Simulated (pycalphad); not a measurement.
All values are pycalphad results on the COST 507 light-alloy database (1999) (1 atm), not direct measurements. These are 1990s assessments: newer ones move some temperatures and phases. Phase fractions are per mole of atoms.

Q: Compare equilibrium and Scheil-Gulliver solidification of Zn-41.4Al (at.%).

A: Both start at the liquidus, 493 °C. In full equilibrium the last liquid goes at 408 °C (range 85 K), and at 377 °C the alloy holds FCC_A1. With no diffusion in the solid (Scheil-Gulliver, steps of 2 K) the liquid lasts to an invariant point at 381 °C (range 112 K), where the last 0.38 of it freezes; the solid then holds FCC_A1 0.73, HCP_ZN 0.27.

| last step ahead of the change, T (°C) | liquid left there | liquid composition there (at.%) | solids forming below it |
|---|---|---|---|
| 493 | 1.00 | 41.4 Al | FCC_A1 |
| 381 | 0.38 | 11.7 Al | FCC_A1 + HCP_ZN |
Solids once formed stay as they are in this model, so peritectic reactions do not proceed; the changes are located to one step.

FCC_A1 is fcc; HCP_ZN is hcp (Zn).
